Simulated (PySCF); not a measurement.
Gas-phase reaction: SnI₄ + 2 SnF₂ ⇌ 2 SnI₂ + SnF₄

Method: PySCF energies plus ideal-gas RRHO corrections (1 bar). † marks an energy on the PBE0/def2-TZVP geometry and frequencies. All species are closed-shell singlets. I, Sn: scalar-relativistic def2 core potential, no spin-orbit coupling.

HF/def2-TZVP† gives ΔH°(298 K) = 46 kJ.

Problem. What do PBE/def2-TZVP†, ωB97X-V/def2-TZVP†, ωB97M-V/def2-TZVP† give?

Solution. PBE/def2-TZVP†: 73 kJ; ωB97X-V/def2-TZVP†: 93 kJ; ωB97M-V/def2-TZVP†: 92 kJ. For scale, ΔH°(298 K) is 46 kJ at this level, 92 kJ at ωB97M-V/def2-TZVP†, and runs from 46 to 167 kJ over the 17 levels computed.
